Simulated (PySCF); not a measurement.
Homolysis of single bonds, series SiH2(OH)-X. All species are isolated molecules in the gas phase. One relaxed conformer stands for each flexible species; it need not be the lowest. Strings in code marks are SMILES.

The numbers are results of PySCF 2.14.0 with B3LYP-D3(BJ)/def2-TZVP // PBE0-D4/def2-TZVP, not measurements. B3LYP has the VWN-RPA correlation part, as in Gaussian. 

A: radical fragment (`O=C(O)[SiH2]`)
B: radical fragment (`C[CH2]`)
C: radical fragment (`[SiH2][SiH3]`)
D: radical fragment (`[CH]=O`)
E: radical fragment (`O=[C]O` (O–C–O–H torsion 0°))
F: radical fragment (`[C](C)=O`)

Question: Which member has the lowest highest occupied spin orbital?

Answer: E (-6.89 eV); next is A (-6.37 eV).
